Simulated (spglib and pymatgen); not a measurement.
## Cs$_{2}$RbAsF$_{6}$: one structure

Space group Fm-3m (No. 225); a = b = c = 9.5899 Å, α = β = γ = 90.00°

```
atom  site  symmetry       x       y       z
----  ----  --------  ------  ------  ------
Cs      8c      -43m  0.2500  0.2500  0.2500
Rb      4b      m-3m  0.5000  0.5000  0.5000
As      4a      m-3m  0.0000  0.0000  0.0000
F      24e      4m.m  0.0000  0.0000  0.2171
```

Problem. Which reflections appear in the electron diffraction pattern down [210]?

Solution. one of each Friedel pair, out to 0.63 1/Å (kinematic intensities, thin crystal, no double diffraction; above 0.5 % of the strongest):

```json
[
 {"hkl": "002", "g (1/Å)": "0.209", "d (Å)": "4.795", "I (%)": "1.7"},
 {"hkl": "004", "g (1/Å)": "0.417", "d (Å)": "2.397", "I (%)": "100"},
 {"hkl": "2 -4 0", "g (1/Å)": "0.466", "d (Å)": "2.144", "I (%)": "0.6"},
 {"hkl": "2 -4 2", "g (1/Å)": "0.511", "d (Å)": "1.958", "I (%)": "27"},
 {"hkl": "2 -4 -2", "g (1/Å)": "0.511", "d (Å)": "1.958", "I (%)": "27"},
 {"hkl": "2 -4 4", "g (1/Å)": "0.626", "d (Å)": "1.598", "I (%)": "0.6"},
 {"hkl": "2 -4 -4", "g (1/Å)": "0.626", "d (Å)": "1.598", "I (%)": "0.6"}
]
```

Coordinates from mp-1111968 of the Materials Project (computed, not measured). By spglib and pymatgen, symprec 0.01 Å.
